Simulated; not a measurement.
Breaking a bond: CH (cation, charge +1), singlet.

Computed with: CASSCF(4,5)/aug-cc-pVQZ; UCCSD(T) = unnamed code with CCSD(T) on UHF/aug-cc-pVQZ, frozen core; MRCISD+Q = FIC MRCISD+Q on CASSCF(4,5)/aug-cc-pVQZ, frozen core.

Energies are in eV, each relative to the lowest point of its own curve near equilibrium.

```json
[
 {"R / Å": "0.85", "CASSCF(4,5)": "2.041", "UCCSD(T)": "1.968", "MRCISD+Q": "1.958"},
 {"R / Å": "0.93", "CASSCF(4,5)": "0.887", "UCCSD(T)": "0.838", "MRCISD+Q": "0.831"},
 {"R / Å": "0.96", "CASSCF(4,5)": "0.608", "UCCSD(T)": "0.567", "MRCISD+Q": "0.561"},
 {"R / Å": "1.02", "CASSCF(4,5)": "0.234", "UCCSD(T)": "0.209", "MRCISD+Q": "0.204"},
 {"R / Å": "1.06", "CASSCF(4,5)": "0.094", "UCCSD(T)": "0.077", "MRCISD+Q": "0.074"},
 {"R / Å": "1.09", "CASSCF(4,5)": "0.033", "UCCSD(T)": "0.023", "MRCISD+Q": "0.021"},
 {"R / Å": "1.14", "CASSCF(4,5)": "0.000", "UCCSD(T)": "0.000", "MRCISD+Q": "0.000"},
 {"R / Å": "1.16", "CASSCF(4,5)": "0.007", "UCCSD(T)": "0.010", "MRCISD+Q": "0.011"},
 {"R / Å": "1.21", "CASSCF(4,5)": "0.062", "UCCSD(T)": "0.075", "MRCISD+Q": "0.077"},
 {"R / Å": "1.26", "CASSCF(4,5)": "0.162", "UCCSD(T)": "0.182", "MRCISD+Q": "0.187"},
 {"R / Å": "1.35", "CASSCF(4,5)": "0.417", "UCCSD(T)": "0.449", "MRCISD+Q": "0.458"},
 {"R / Å": "1.44", "CASSCF(4,5)": "0.727", "UCCSD(T)": "0.769", "MRCISD+Q": "0.782"},
 {"R / Å": "1.54", "CASSCF(4,5)": "1.096", "UCCSD(T)": "1.147", "MRCISD+Q": "1.165"},
 {"R / Å": "1.71", "CASSCF(4,5)": "1.712", "UCCSD(T)": "1.771", "MRCISD+Q": "1.805"},
 {"R / Å": "1.88", "CASSCF(4,5)": "2.258", "UCCSD(T)": "—", "MRCISD+Q": "2.373"},
 {"R / Å": "2.08", "CASSCF(4,5)": "2.778", "UCCSD(T)": "—", "MRCISD+Q": "2.922"},
 {"R / Å": "2.31", "CASSCF(4,5)": "3.210", "UCCSD(T)": "—", "MRCISD+Q": "3.389"},
 {"R / Å": "2.52", "CASSCF(4,5)": "3.473", "UCCSD(T)": "—", "MRCISD+Q": "3.681"},
 {"R / Å": "2.81", "CASSCF(4,5)": "3.687", "UCCSD(T)": "—", "MRCISD+Q": "3.927"}
]
```

Dashes: no converged value, or the column stops at the first point that the program doubted or that broke a chosen test of continuity, which isn't proof of a fault.

The scan ran from 0.85 to 4.54 Å; beyond the distances shown full CI changes its symmetry label. The unrestricted determinant behind UCCSD(T) is spin-contaminated at 0.85 to 3.98 Å (<S²> up to 1.1, against 0.00 for a pure singlet).
